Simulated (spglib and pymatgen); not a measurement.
Given:

```
CELL_PARAMETERS angstrom
      7.70887     0.00000     0.00000
      0.00000     9.39284     2.80517
      0.00000    -9.39284     2.80517
ATOMIC_POSITIONS crystal
  K  0.25000 0.79998 0.17004
  K  0.75000 0.17004 0.79998
  V  0.25000 0.85778 0.64200
  V  0.75000 0.64200 0.85778
  Cu 0.50000 0.73426 0.73426
  Cu 0.00000 0.73426 0.73426
  Cu 0.75000 0.14205 0.35911
  Cu 0.25000 0.35911 0.14205
  Se 0.99897 0.40220 0.62216
  Se 0.00103 0.62216 0.40220
  Se 0.50103 0.40220 0.62216
  Se 0.49897 0.62216 0.40220
  Se 0.25000 0.99917 0.98993
  Se 0.75000 0.98993 0.99917
  Se 0.75000 0.77405 0.19199
  Se 0.25000 0.19199 0.77405
```

Question: What is the symmetry of this crystal? Give space group, standard cell and sites.

Answer: Orthorhombic, point group mm2, Pearson symbol oS32; the primitive cell holds 16 atoms. Sites, in one of the equivalent choices of origin:

Space group Ama2 (No. 40); a = 7.7089 Å, b = 18.7857 Å, c = 5.6103 Å, α = β = γ = 90.00°

| atom | site | symmetry | x | y | z |
|---|---|---|---|---|---|
| K | 4b | m.. | 0.2500 | 0.3150 | 0.4850 |
| V | 4b | m.. | 0.2500 | 0.1079 | 0.7499 |
| Cu | 4a | ..2 | 0.0000 | 0.0000 | 0.7343 |
| Cu | 4b | m.. | 0.2500 | 0.1085 | 0.2506 |
| Se | 8c | 1 | 0.0010 | 0.1100 | 0.5122 |
| Se | 4b | m.. | 0.2500 | 0.0046 | 0.9946 |
| Se | 4b | m.. | 0.2500 | 0.2090 | 0.9830 |

The structure is the DFT-relaxed one (GGA, GGA+U or r2SCAN) of Materials Project entry mp-10091. Analysis: spglib and pymatgen, 0.01 Å.
